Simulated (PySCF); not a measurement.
Gas-phase reaction: H2SiO + C2H5OH + Si(OH)4 → 2 CH3Si(OH)3

Method: PySCF energies plus ideal-gas RRHO corrections (1 bar). S°(298 K) at PBE0/def2-TZVP differs from the NASA 1993 table for C2H5OH (-11 J/mol/K); whether the harmonic model or the table's entry is off was not settled. † marks an energy on the PBE0/def2-TZVP geometry and frequencies; other levels use their own. 6-31G* has spherical d functions here. All species are closed-shell singlets. B3LYP is the form with VWN-RPA correlation. No R ln 2 is added for the mirror-image form of C2H5OH, CH3Si(OH)3. H2SiO, CH3Si(OH)3: computed as isolated molecules; such fragments, hydroxides, amides, oligomers or adducts are transient or little studied in the gas. The harmonic model lacks anharmonicity and excited electronic states, which grow with temperature; levels with a mode under 35 cm⁻¹ are left out. Internal rotation in C2H5OH, Si(OH)4, CH3Si(OH)3 is treated as a harmonic vibration of one conformer, which makes the entropy rough.

| level | ΔE electronic, kJ | ΔH°(298 K), kJ | ΔS°(298 K), J/K | ΔG°(1000 K), kJ |
|---|---|---|---|---|
| B3LYP/6-31G* | -391 | -382 | -121 | -273 |
| BLYP/def2-TZVP† | -385 | -375 | -129 | -259 |
| HF/def2-TZVP† | -443 | -433 | -129 | -318 |
| M06-2X/def2-TZVP† | -459 | -450 | -129 | -334 |
| PBE0/def2-SVP† | -430 | -420 | -129 | -305 |
| r2SCAN/def2-TZVP† | -449 | -439 | -129 | -323 |
ΔH° is lowest at M06-2X/def2-TZVP† and highest at BLYP/def2-TZVP†. No reference value is set beside these.
